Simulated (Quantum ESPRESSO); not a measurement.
Quantum ESPRESSO run on Ga2O3 (C2/m, 10 atoms in the cell): self-consistent single point.

Method: PBEsol, PseudoDojo standard norm-conserving (PBESOL) pseudopotentials (plane waves; Quantum ESPRESSO).

```xyz
10
Lattice="6.1402 -1.5238 0.0000 6.1402 1.5238 0.0000 -1.3841 0.0000 5.6504" Properties=species:S:1:pos:R:3 pbc="T T T"
Ga     3.2411     0.0000     3.8720
Ga     7.6552     0.0000     1.7783
Ga    10.8854     0.0000     1.1595
Ga     0.0109     0.0000     4.4908
O      5.1547     0.0000     4.2001
O      5.7416     0.0000     1.4502
O      9.5469     0.0000     2.4679
O      1.3495     0.0000     3.1824
O      1.8691     0.0000     0.6167
O      9.0273     0.0000     5.0336
```

Reference input (self-consistent single point, DFT, PBEsol, plane waves, PseudoDojo standard norm-conserving (PBESOL) pseudopotentials): ecutwfc = 85 Ry; occupations = smearing; smearing = gaussian; degauss = 0.000734986 Ry; potentials = {Ga: Ga.upf, O: O.upf}; K_POINTS = automatic 5 5 3 0 0 0; conv_thr = 1e-10 Ry; mixing_beta = 0.4. This run's input differs from it in these lines:

```diff
@@ -13,3 +13,3 @@
    ntyp = 2,
-   ecutwfc = 85,
+   ecutwfc = 42,
    occupations = 'smearing',
```

Output, abridged:

```
     Self-consistent Calculation

     iteration #  1     ecut=    42.00 Ry     beta= 0.40

     negative rho (up, down):  3.908E-04 0.000E+00

     total energy              =    -800.44057994 Ry
     estimated scf accuracy    <       2.92918640 Ry

     iteration #  2     ecut=    42.00 Ry     beta= 0.40

     negative rho (up, down):  2.060E-04 0.000E+00

     total energy              =    -800.79652649 Ry
     estimated scf accuracy    <       0.32270579 Ry

     iteration #  3     ecut=    42.00 Ry     beta= 0.40

     negative rho (up, down):  3.769E-05 0.000E+00

     total energy              =    -800.80965573 Ry
     estimated scf accuracy    <       0.05939186 Ry

   [... 8 blocks of this kind left out ...]

     iteration # 12     ecut=    42.00 Ry     beta= 0.40

     total energy              =    -800.81521205 Ry
     estimated scf accuracy    <          6.9E-10 Ry

     iteration # 13     ecut=    42.00 Ry     beta= 0.40
     End of self-consistent calculation

     the Fermi energy is     9.0641 ev

!    total energy              =    -800.81521205 Ry
     estimated scf accuracy    <          1.0E-11 Ry
     smearing contrib. (-TS)   =      -0.00000000 Ry
     internal energy E=F+TS    =    -800.81521205 Ry

     convergence has been achieved in  13 iterations

     Forces acting on atoms (cartesian axes, Ry/au):

     atom    1 type  1   force =    -0.00611011   -0.00000000   -0.02164567
     atom    2 type  1   force =     0.00611011    0.00000000    0.02164567
     atom    3 type  1   force =     0.00320107    0.00000000    0.00310818
     atom    4 type  1   force =    -0.00320107    0.00000000   -0.00310818
     atom    5 type  2   force =    -0.00946351    0.00000000   -0.00170177
   [... lines left out ...]

     Total force =     0.054866     Total SCF correction =     0.000008

          total   stress  (Ry/bohr**3)                   (kbar)     P=    -7288.21
  -0.04947933  -0.00000000   0.00007366        -7278.66       -0.00       10.84
   0.00000000  -0.04936245   0.00000000            0.00    -7261.47        0.00
   0.00007366  -0.00000000  -0.04979090           10.84       -0.00    -7324.49

   JOB DONE.
```

The run converged in 13 iterations. Against the reference run the free energy goes up by 11.2 eV/atom, the pressure goes from -0.39 to -728.8 GPa, the largest force goes from 0.063 to 0.669 eV/Å and the gap on the mesh goes from 2.261 to 1.887 eV.

The starting cell comes from a database of computed structures (which also holds hypothetical and non-ambient phases and stackings), without a prior relaxation at this level. At the lowered cutoff the pressure carries the error of an incomplete plane-wave basis.

Cost on one core of a shared machine: roughly 80 s.
